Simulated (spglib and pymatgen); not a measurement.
Space group Pnma (No. 62); a = 5.775 Å, b = 5.074 Å, c = 8.167 Å, α = β = γ = 90.00°

| atom | site | symmetry | x | y | z |
|---|---|---|---|---|---|
| Pr | 4c | .m. | 0.2425 | 0.2500 | 0.5848 |
| B | 4c | .m. | 0.0846 | 0.2500 | 0.2384 |
| O | 8d | 1 | 0.0889 | 0.0165 | 0.3237 |
| O | 4c | .m. | 0.0998 | 0.2500 | 0.0713 |

Problem. Generate every atomic position in the conventional cell.

Solution. 20 atoms, in fractional coordinates:

```json
[
 {"atom": "Pr", "x": "0.2425", "y": "0.2500", "z": "0.5848"},
 {"atom": "Pr", "x": "0.2575", "y": "0.7500", "z": "0.0848"},
 {"atom": "Pr", "x": "0.7425", "y": "0.2500", "z": "0.9152"},
 {"atom": "Pr", "x": "0.7575", "y": "0.7500", "z": "0.4152"},
 {"atom": "B", "x": "0.0846", "y": "0.2500", "z": "0.2384"},
 {"atom": "B", "x": "0.4154", "y": "0.7500", "z": "0.7384"},
 {"atom": "B", "x": "0.5846", "y": "0.2500", "z": "0.2616"},
 {"atom": "B", "x": "0.9154", "y": "0.7500", "z": "0.7616"},
 {"atom": "O", "x": "0.0889", "y": "0.0165", "z": "0.3237"},
 {"atom": "O", "x": "0.0889", "y": "0.4835", "z": "0.3237"},
 {"atom": "O", "x": "0.4111", "y": "0.5165", "z": "0.8237"},
 {"atom": "O", "x": "0.4111", "y": "0.9835", "z": "0.8237"},
 {"atom": "O", "x": "0.5889", "y": "0.0165", "z": "0.1763"},
 {"atom": "O", "x": "0.5889", "y": "0.4835", "z": "0.1763"},
 {"atom": "O", "x": "0.9111", "y": "0.5165", "z": "0.6763"},
 {"atom": "O", "x": "0.9111", "y": "0.9835", "z": "0.6763"},
 {"atom": "O", "x": "0.0998", "y": "0.2500", "z": "0.0713"},
 {"atom": "O", "x": "0.4002", "y": "0.7500", "z": "0.5713"},
 {"atom": "O", "x": "0.5998", "y": "0.2500", "z": "0.4287"},
 {"atom": "O", "x": "0.9002", "y": "0.7500", "z": "0.9287"}
]
```

Structure: Materials Project mp-861504, relaxed with DFT. Analysis: spglib and pymatgen, 0.01 Å.
